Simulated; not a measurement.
# Dielectric response of CaTiO3 (001), TiO2 faces films, part 2 of 4

Wanted: ε of perovskite CaTiO3 (001), TiO2 faces by finite fields on slabs, and the band edges against the vacuum where run.

Plane-wave DFT, PBEsol, built-in PAW.

So far, gap on the k-mesh (eV): step 2 (relaxation, 13 atoms, units 2) 1.48.

## 3. Single point, 13 atoms, units 2, field 0.1 V/Å

A sawtooth potential applies the field, turning back in the middle of the vacuum. With the dipole correction the typed value is the field outside the slab. The induced dipole is small, so the SCF threshold is tight.

input.yaml

```yaml
crystal:
  lattice:
    - [3.83, 0.0, 0.0]
    - [0.0, 3.83, 0.0]
    - [0.0, 0.0, 25.66]
  atoms:
    - { symbol: Ti, position: [0.5, 0.5, 0.3541667947] }
    - { symbol: O, position: [0.0, 0.5, 0.3512994874] }
    - { symbol: O, position: [0.5, 0.0, 0.3512994874] }
    - { symbol: Ca, position: [0.0, 0.0, 0.4178822988] }
    - { symbol: O, position: [0.5, 0.5, 0.4244773651] }
    - { symbol: Ti, position: [0.5, 0.5, 0.5000000018] }
    - { symbol: O, position: [0.0, 0.5, 0.5000000015] }
    - { symbol: O, position: [0.5, 0.0, 0.5000000015] }
    - { symbol: Ca, position: [0.0, 0.0, 0.5821176898] }
    - { symbol: O, position: [0.5, 0.5, 0.5755226428] }
    - { symbol: Ti, position: [0.5, 0.5, 0.6458332072] }
    - { symbol: O, position: [0.0, 0.5, 0.648700511] }
    - { symbol: O, position: [0.5, 0.0, 0.648700511] }
kpoints:
  mp_grid: { grid: [8, 8, 1] }
hamiltonian:
  xc: pbesol
scf:
  occupations: { method: fixed }
  convergence: { dr2_threshold: 1.0e-10 }
efield:
  axis: 3
  dipole_correction: true
  ramp_position: 0.9693
  ramp_width: 0.0614
  amplitude: 0.1
output:
  write_potential: true
  write_density: true
  volumetric_format: npy
```

Command:

```console
dft run input.yaml --threads 4 --pin off --max-ram 12288MiB --backend cpu --events-out ev --progress --plain --runs-dir out
```

Numbers of over 12 decimals in the logs are rounded to 6 here.

The program printed:

```text
[...]
Crystal: 13 atoms, lattice volume = 376.404 Å³
Basis set: ecut = 420 eV, 7341 PW (Γ)
Bands: 65, of which v1, the nominal top of the filled ones, is band 52 counted from 1 (51 counted from 0)
Symmetry: 8 space group operations
k-points: 15 of 64
[...]
SCF iter   1: F=—  HF=-15531.865576 eV  |F-HF|=—  |Δ(HF+E_count)|=         —  Δρ=1.24e-1  dr2=6.51e1  ethr=3.10e-3  p=0.085 e·Å  D=4.10e-2 V/Å  ΔV_dip=-1.05 eV  dr2_dipole=1.52e-3  V_vac-E_F(+/−)=12.97/11.69 eV  ⟨swp⟩=5.5  Hψ=3718  notcnv=0  defer=138
[...]
SCF iter  16: F=-15514.813424 eV  HF=-15514.813424 eV  |F-HF|=6.91e-11  |Δ(HF+E_count)|=  3.51e-10  Δρ=1.57e-7  dr2=5.00e-11  ethr=1.00e-12  p=0.068 e·Å  D=3.25e-2 V/Å  ΔV_dip=-0.83 eV  dr2_dipole=1.17e-12  V_vac-E_F(+/−)=5.82/4.31 eV  ⟨swp⟩=22.2  Hψ=5010  notcnv=0
SCF 1 converged in 16 iterations: F = -15514.813424 eV  dr2 = 5.00e-11
[...]
SCF converged after 16 iterations
[...]
Free energy (F): -15514.813424 eV
[...]
Internal energy: -15514.813424 eV  (E = F + TS)
E sigma→0 (E₀):  -15514.813424 eV
Fermi energy:    0.582459 eV
Dipole field:    D = 0.032469 V/Å  (p = 0.067540 e·Å, saw-weighted, corrected)
Work function:   not extracted (applied field tilts the vacuum); planar V_es + V_field profile in the machine report
[...]
--- Band table (eV; the first three rows and the last of 15) ---
  k-point 0: bands = [... 48 lower, -0.2653, -0.2653, -0.1574, -0.1574, 2.0134, 2.0134, 2.0810, 2.1842, ... 9 higher]
  k-point 1: bands = [... 48 lower, -0.5650, -0.5114, -0.5046, -0.4058, 2.0228, 2.3500, 2.4782, 2.5663, ... 9 higher]
  k-point 2: bands = [... 48 lower, -0.8942, -0.8897, -0.7891, -0.7085, 2.0688, 2.9481, 3.0787, 3.2591, ... 9 higher]
  k-point 14: bands = [... 48 lower, -0.3128, 0.4117, 0.4707, 0.5825, 4.1036, 4.1036, 4.3375, 4.3375, ... 9 higher]
```

The job ended after 19 s (4 threads of Arm Neoverse V1, shared host; peak memory 1 GiB; 75 s of CPU time).

The column dr2 measures how far the density is from self-consistency, as an energy; F and HF (Harris–Foulkes) agree once it is small.

This step gave:

```
gap on the k-mesh       : 1.431 eV
dipole along the normal : 0.06754 e·Å
```

The dipole is 0.0675 e·Å, and the gap on the mesh 1.431 eV.

## 4. Atoms held, 13 atoms, units 2, field -0.1 V/Å

Edit input.yaml of step 3 so:

```diff
@@ -31,3 +31,3 @@
   ramp_width: 0.0614
-  amplitude: 0.1
+  amplitude: -0.1
 output:
```

The program printed:

```text
[...]
Crystal: 13 atoms, lattice volume = 376.404 Å³
Basis set: ecut = 420 eV, 7341 PW (Γ)
Bands: 65, of which v1, the nominal top of the filled ones, is band 52 counted from 1 (51 counted from 0)
Symmetry: 8 space group operations
k-points: 15 of 64
[...]
k-point 0: bands = [... 48 lower, -0.2653, -0.2653, -0.1574, -0.1574, 2.0134, 2.0134, 2.0810, 2.1842, ... 9 higher]
  k-point 1: bands = [... 48 lower, -0.5650, -0.5114, -0.5046, -0.4058, 2.0228, 2.3500, 2.4782, 2.5663, ... 9 higher]
  k-point 2: bands = [... 48 lower, -0.8942, -0.8897, -0.7891, -0.7085, 2.0688, 2.9481, 3.0787, 3.2591, ... 9 higher]
  k-point 14: bands = [... 48 lower, -0.3128, 0.4117, 0.4707, 0.5825, 4.1036, 4.1036, 4.3375, 4.3375, ... 9 higher]
[key lines of the parts left out:]
SCF converged after 16 iterations
Free energy (F): -15514.813424 eV
Fermi energy:    0.582456 eV
Dipole field:    D = -0.032469 V/Å  (p = -0.067540 e·Å, saw-weighted, corrected)
```

Elapsed: 19 s, on 4 threads; peak memory 1 GiB; 75 s of CPU time.

The dipole is -0.0675 e·Å, and the gap on the mesh 1.431 eV.

## 5. Response with the atoms held, 13 atoms, units 2

This step: plane-wave DFT, PBEsol, built-in PAW; response to a field along the normal, atoms held.

The two fields give this film's response with the atoms held: the electronic part.

This step gave:

```yaml
equivalent_conductor_thickness_p_eps_0ae: 8.332 Å
distance_between_the_outer_atoms: 7.631 Å
thickness: 9.575 Å
```

Local field over the applied field, running mean. From the potentials at -0.1 and 0.1 V/Å; running mean over 3.83 Å, taken twice. The local field over applied field by z:

```
z (Å)  local field over applied field
  4.5                           0.974
  5.0                           0.964
  5.5                           0.928
  6.0                           0.878
  6.5                           0.814
  7.0                           0.736
  7.5                           0.646
  8.0                           0.550
  8.5                           0.456
  9.0                           0.372
  9.5                           0.303
 10.0                           0.250
 10.5                           0.212
 11.0                           0.189
 11.5                           0.178
 12.0                           0.175
 12.5                           0.174
 13.0                           0.174
 13.5                           0.174
 14.0                           0.177
 14.5                           0.185
 15.0                           0.203
 15.5                           0.236
 16.0                           0.285
 16.5                           0.349
 17.0                           0.427
 17.5                           0.519
 18.0                           0.615
 18.5                           0.708
 19.0                           0.790
 19.5                           0.859
 20.0                           0.914
 20.5                           0.954
 21.0                           0.978
 21.5                           0.909
```

The induced electron density oscillates, so the rows of the table below give means over windows of 1 Å about each position, cut where the curve ends. Its maxima inside the range that stand out by 2 % of the span (Å: e/Å³ per V/Å): 8.3: 0.00385, 9.1: 8.9e-4, 10.3: 4.9e-4, 12.3: 0.00169, 13.0: 1.3e-4, 14.3: 8.7e-4, 16.1: 0.00101, 16.8: -3.8e-4. Its minima: 8.8: 3.8e-4, 9.6: -0.00101, 11.4: -8.7e-4, 12.7: -1.3e-4, 13.4: -0.00169, 15.4: -4.9e-4, 16.5: -8.9e-4, 17.4: -0.00385.

Electrons, planar mean, per unit field. Table of induced electron density by z; means over each step:

```
z (Å)  induced electron density (e/Å³ per V/Å)
    5                                   1.2e-5
    6                                   1.2e-4
    7                                   9.1e-4
    8                                  0.00318
    9                                   6.9e-4
   10                                  -1.6e-4
   11                                  -5.3e-4
   12                                   6.8e-4
   13                                  -4.6e-4
   14                                   4.0e-5
   15                                   1.6e-4
   16                                   3.0e-4
   17                                 -0.00192
   18                                 -0.00249
   19                                  -4.7e-4
   20                                  -5.4e-5
   21                                  -5.0e-6
```

By hand: between -0.1 and 0.1 V/Å the dipole changes by 0.1351 e·Å, a slope of 0.6754 e·Å²/V. A perfect conductor of thickness t has p = ε₀AEt, so t = 180.95 × 0.6754 / 14.669 = 8.33 Å (e/ε₀ = 180.95 V·Å, A in Å²).

The induced dipole is that of a conductor 8.33 Å thick.

## 6. Field on, atoms free, 13 atoms, field 0.03 V/Å

This step: plane-wave DFT, PBEsol, built-in PAW.

Now the atoms may follow the field. A weak field makes forces of meV/Å to tens of meV/Å, so the force tolerance is set well below the usual one.

Edit input.yaml of step 4 so:

```diff
@@ -29,5 +29,8 @@
   dipole_correction: true
-  ramp_position: 0.9693
-  ramp_width: 0.0614
-  amplitude: -0.1
+  ramp_position: 0.97
+  ramp_width: 0.06
+  amplitude: 0.03
+relax:
+  f_tol: 0.0006
+  max_steps: 70
 output:
```

The program printed:

```text
[...]
Crystal: 13 atoms, lattice volume = 376.404 Å³
Basis set: ecut = 420 eV, 7341 PW (Γ), exchange–correlation on 54×54×360 points (8 copies of the dense FFT grid, shifted against one another)
Bands: 65, of which v1, the nominal top of the filled ones, is band 52 counted from 1 (51 counted from 0)
Symmetry: 8 space group operations
k-points: 15 of 64
[...]
SCF iter   1: F=—  HF=-15531.866466 eV  |F-HF|=—  |Δ(HF+E_count)|=         —  Δρ=1.24e-1  dr2=6.49e1  ethr=3.10e-3  p=0.026 e·Å  D=1.23e-2 V/Å  ΔV_dip=-0.32 eV  dr2_dipole=1.31e-4  V_vac-E_F(+/−)=12.55/12.16 eV  ⟨swp⟩=5.7  Hψ=3730  notcnv=0  defer=145
[...]
SCF iter  16: F=-15514.809774 eV  HF=-15514.809774 eV  |F-HF|=4.37e-11  |Δ(HF+E_count)|=  4.73e-11  Δρ=1.34e-7  dr2=2.79e-11  ethr=1.00e-12  p=0.020 e·Å  D=9.74e-3 V/Å  ΔV_dip=-0.25 eV  dr2_dipole=2.13e-13  V_vac-E_F(+/−)=5.36/4.90 eV  ⟨swp⟩=7.0  Hψ=5035  notcnv=0
SCF 1 converged in 16 iterations: F = -15514.809774 eV  dr2 = 2.79e-11
[...]
relax step   1: F+E_penalty+E_count = -15514.80977395 eV  Δ(F+E_penalty+E_count) = +0.000e0 eV  max|allowed force component| = 3.515e-2 eV/Å  Δτ_max = 0.0000 Å  (16 SCF iters, accepted)
[...]
SCF iter   9: F=-15514.809835 eV  HF=-15514.809835 eV  |F-HF|=1.00e-10  |Δ(HF+E_count)|=  1.02e-10  Δρ=8.79e-8  dr2=2.54e-11  ethr=1.00e-12  p=0.025 e·Å  D=1.18e-2 V/Å  ΔV_dip=-0.30 eV  dr2_dipole=3.30e-12  V_vac-E_F(+/−)=5.34/4.94 eV  ⟨swp⟩=7.1  Hψ=4997  notcnv=0
SCF 2 converged in 9 iterations: F = -15514.809835 eV  dr2 = 2.54e-11
relax step   2: F+E_penalty+E_count = -15514.80983491 eV  Δ(F+E_penalty+E_count) = -6.097e-5 eV  max|allowed force component| = 8.922e-3 eV/Å  Δτ_max = 0.0027 Å  (9 SCF iters, accepted)
SCF iter   1: F=—  HF=-15514.810326 eV  |F-HF|=—  |Δ(HF+E_count)|=         —  Δρ=3.02e-5  dr2=4.80e-6  ethr=2.67e-7  p=0.025 e·Å  D=1.18e-2 V/Å  ΔV_dip=-0.30 eV  dr2_dipole=1.76e-8  V_vac-E_F(+/−)=5.34/4.94 eV  ⟨swp⟩=2.4  Hψ=1580  notcnv=0  defer=144
[...]
SCF iter   8: F=-15514.809842 eV  HF=-15514.809842 eV  |F-HF|=2.00e-11  |Δ(HF+E_count)|=  2.53e-10  Δρ=6.78e-8  dr2=1.17e-11  ethr=1.00e-12  p=0.025 e·Å  D=1.19e-2 V/Å  ΔV_dip=-0.31 eV  dr2_dipole=5.14e-13  V_vac-E_F(+/−)=5.34/4.94 eV  ⟨swp⟩=7.0  Hψ=4971  notcnv=0
SCF 3 converged in 8 iterations: F = -15514.809842 eV  dr2 = 1.17e-11
relax step   3: F+E_penalty+E_count = -15514.80984209 eV  Δ(F+E_penalty+E_count) = -7.179e-6 eV  max|allowed force component| = 3.203e-3 eV/Å  Δτ_max = 0.0006 Å  (8 SCF iters, accepted)
[...]
relax step   4: F+E_penalty+E_count = -15514.80984227 eV  Δ(F+E_penalty+E_count) = -1.760e-7 eV  max|allowed force component| = 2.154e-3 eV/Å  Δτ_max = 0.0000 Å  (5 SCF iters, accepted)
[...]
relax step   5: F+E_penalty+E_count = -15514.80984238 eV  Δ(F+E_penalty+E_count) = -1.091e-7 eV  max|allowed force component| = 1.767e-3 eV/Å  Δτ_max = 0.0002 Å  (7 SCF iters, accepted)
SCF iter   1: F=—  HF=-15514.809843 eV  |F-HF|=—  |Δ(HF+E_count)|=         —  Δρ=4.98e-6  dr2=8.34e-8  ethr=1.61e-9  p=0.025 e·Å  D=1.19e-2 V/Å  ΔV_dip=-0.31 eV  dr2_dipole=4.74e-10  V_vac-E_F(+/−)=5.34/4.94 eV  ⟨swp⟩=3.0  Hψ=2655  notcnv=0  defer=136
[...]
SCF iter   6: F=-15514.809843 eV  HF=-15514.809843 eV  |F-HF|=1.16e-10  |Δ(HF+E_count)|=  1.02e-10  Δρ=9.14e-8  dr2=2.79e-11  ethr=1.00e-12  p=0.025 e·Å  D=1.19e-2 V/Å  ΔV_dip=-0.31 eV  dr2_dipole=8.87e-14  V_vac-E_F(+/−)=5.34/4.94 eV  ⟨swp⟩=7.0  Hψ=4938  notcnv=0
SCF 6 converged in 6 iterations: F = -15514.809843 eV  dr2 = 2.79e-11
relax step   6: F+E_penalty+E_count = -15514.80984250 eV  Δ(F+E_penalty+E_count) = -1.243e-7 eV  max|allowed force component| = 4.350e-4 eV/Å  Δτ_max = 0.0001 Å  (6 SCF iters, accepted)
NSCF: frozen V_eff on 15 k-points
the band table was solved once a step of the walk had ended and its energy, with any forces and stress, was formed, with the checks that follow a solve (6016 applications of the Hamiltonian). They found nothing against the state; the energy, forces and stress were not computed again (output.eigenvalues in the input reference)
[...]
SCF converged after 6 iterations
[...]
Free energy (F): -15514.809843 eV
[...]
Internal energy: -15514.809843 eV  (E = F + TS)
E sigma→0 (E₀):  -15514.809843 eV
Fermi energy:    0.531852 eV
Dipole field:    D = 0.011904 V/Å  (p = 0.024761 e·Å, saw-weighted, corrected)
Work function:   not extracted (applied field tilts the vacuum); planar V_es + V_field profile in the machine report
[...]
--- Forces (eV/Å), atoms counted from 1 ---
  atom   1  Ti     0.00000000    -0.00000000     0.00024580
  atom   2  O     -0.00000000    -0.00000000     0.00003541
  atom   3  O      0.00000000     0.00000000     0.00003541
  atom   4  Ca     0.00000000    -0.00000000     0.00008032
  atom   5  O     -0.00000000     0.00000000    -0.00043512
  atom   6  Ti     0.00000000    -0.00000000     0.00003762
  atom   7  O     -0.00000000    -0.00000000    -0.00005909
  atom   8  O      0.00000000     0.00000000    -0.00005909
  atom   9  Ca    -0.00000000    -0.00000000    -0.00007646
  atom  10  O      0.00000000     0.00000000     0.00033458
  atom  11  Ti    -0.00000000    -0.00000000    -0.00004220
  atom  12  O      0.00000000     0.00000000    -0.00004960
  atom  13  O     -0.00000000     0.00000000    -0.00004960
  max |Σ_I F_I| component: 1.99e-6 eV/Å
--- Band table (eV; the first three rows and the last of 15) ---
  k-point 0: bands = [... 48 lower, -0.2311, -0.2311, -0.2043, -0.2043, 2.0150, 2.0150, 2.1002, 2.1793, ... 9 higher]
  k-point 1: bands = [... 48 lower, -0.5689, -0.5466, -0.4793, -0.4498, 2.0244, 2.3524, 2.4987, 2.5682, ... 9 higher]
  k-point 2: bands = [... 48 lower, -0.8957, -0.8866, -0.8095, -0.7189, 2.0704, 2.9484, 3.0852, 3.2867, ... 9 higher]
  k-point 14: bands = [... 48 lower, -0.3152, 0.4212, 0.5115, 0.5319, 4.1096, 4.1096, 4.3371, 4.3371, ... 9 higher]
--- Relaxed structure (6 steps of the walk, 6 accepted, 0 SCFs on fresh bases) ---
  F+E_penalty+E_count = -15514.80984250 eV   max|allowed force component| = 4.350e-4 eV/Å
  atoms:
    - { symbol: Ti, position: [0.500000, 0.500000, 0.354182] }
    - { symbol: O, position: [0, 0.500000, 0.351253] }
    - { symbol: O, position: [0.500000, 0, 0.351253] }
    - { symbol: Ca, position: [0, 0, 0.417926] }
    - { symbol: O, position: [0.500000, 0.500000, 0.424477] }
    - { symbol: Ti, position: [0.500000, 0.500000, 0.500023] }
    - { symbol: O, position: [0, 0.500000, 0.499969] }
    - { symbol: O, position: [0.500000, 0, 0.499969] }
    - { symbol: Ca, position: [0, 0, 0.582193] }
    - { symbol: O, position: [0.500000, 0.500000, 0.575531] }
    - { symbol: Ti, position: [0.500000, 0.500000, 0.645860] }
    - { symbol: O, position: [0, 0.500000, 0.648683] }
    - { symbol: O, position: [0.500000, 0, 0.648683] }
```

Elapsed: 54 s, on 4 threads; peak memory 0.92 GiB; 3.5 min of CPU time.

Hardly anything moved in the relaxation; the energy changed by under 0.2 meV an atom.

Numbers from this step:

```yaml
gap_on_the_k_mesh: 1.483 eV
dipole_along_the_normal: 0.02476 e·Å
```

The relaxation took 6 steps and lowered the energy by 6.9e-5 eV; the largest force on the free atoms ends at 4.4e-4 eV/Å.

The dipole is 0.0248 e·Å, and the gap on the mesh 1.483 eV.

## 7. Field on, atoms free, 13 atoms, field -0.03 V/Å

The opposite sign, again from the field-free geometry; the difference of the two cancels what relaxes without a field.

Edit input.yaml of step 6 so:

```diff
@@ -31,3 +31,3 @@
   ramp_width: 0.06
-  amplitude: 0.03
+  amplitude: -0.03
 relax:
```

The program printed:

```text
[...]
Crystal: 13 atoms, lattice volume = 376.404 Å³
Basis set: ecut = 420 eV, 7341 PW (Γ), exchange–correlation on 54×54×360 points (8 copies of the dense FFT grid, shifted against one another)
Bands: 65, of which v1, the nominal top of the filled ones, is band 52 counted from 1 (51 counted from 0)
Symmetry: 8 space group operations
k-points: 15 of 64
[...]
- { symbol: Ti, position: [0.500000, 0.500000, 0.499977] }
    - { symbol: O, position: [0, 0.500000, 0.500031] }
    - { symbol: O, position: [0.500000, 0, 0.500031] }
    - { symbol: Ca, position: [0, 0, 0.582074] }
    - { symbol: O, position: [0.500000, 0.500000, 0.575523] }
    - { symbol: Ti, position: [0.500000, 0.500000, 0.645818] }
    - { symbol: O, position: [0, 0.500000, 0.648747] }
    - { symbol: O, position: [0.500000, 0, 0.648747] }
[key lines of the parts left out:]
SCF converged after 6 iterations
Free energy (F): -15514.809843 eV
Fermi energy:    0.531852 eV
Dipole field:    D = -0.011904 V/Å  (p = -0.024761 e·Å, saw-weighted, corrected)
```

Run time: 49 s. Hardware: 4 threads; peak memory 0.93 GiB; 3.2 min of CPU time.

Hardly anything moved in the relaxation; the energy changed by under 0.2 meV an atom.

The relaxation took 6 steps and lowered the energy by 6.9e-5 eV; the largest force on the free atoms ends at 4.4e-4 eV/Å.

The dipole is -0.0248 e·Å, and the gap on the mesh 1.483 eV.

## 8. Response with the atoms relaxed, 13 atoms, units 2

This step: plane-wave DFT, PBEsol, built-in PAW; response to a field along the normal, atoms relaxed.

The two relaxed runs give the static response.

This step gave:

* equivalent conductor thickness p/(ε₀AE): 10.18 Å
* distance between the outer atoms: 7.632 Å

Local field over the applied field, running mean. From the potentials at -0.03 and 0.03 V/Å; running mean over 3.83 Å, taken twice. Table of local field over applied field by z:

z (Å), local field over applied field and a bar from the least value:
```
      4.5      0.976 ##############################
      5.0      0.951 #############################
      5.5      0.913 ############################
      6.0      0.864 ###########################
      6.5      0.799 #########################
      7.0      0.710 ######################
      7.5      0.584 ##################
      8.0      0.453 ##############
      8.5      0.337 ###########
      9.0      0.239 ########
      9.5      0.141 #####
     10.0      0.058 ##
     10.5     -0.007 
     11.0     -0.017 
     11.5     -0.003 
     12.0     -0.007 
     12.5     -0.011 
     13.0     -0.012 
     13.5     -0.009 
     14.0     -0.002 
     14.5     -0.012 
     15.0     -0.017 
     15.5      0.034 ##
     16.0      0.112 ####
     16.5      0.208 #######
     17.0      0.305 ##########
     17.5      0.414 #############
     18.0      0.541 #################
     18.5      0.673 #####################
     19.0      0.775 ########################
     19.5      0.844 ##########################
     20.0      0.900 ############################
     20.5      0.939 #############################
     21.0      0.974 ##############################
     21.5      0.922 ############################
```

The induced dipole is that of a conductor 10.18 Å thick.

(Continued in part 3 of 4.)

[Logs are printed without paths, hosts, clocks, repeated set-up lines and the standing remarks that a program may print on its own settings, such as how far it seeks lower states.]

[Hosts, paths, dates, database ids (printed as entryN), source tags and the programs' standing remarks are cut or masked in the printed files.]

[Maps of the electrostatic potential energy from the program leave out the sawtooth potential of an applied field or a dipole correction, so their vacuum need not be flat; planar profiles and work functions include it.]
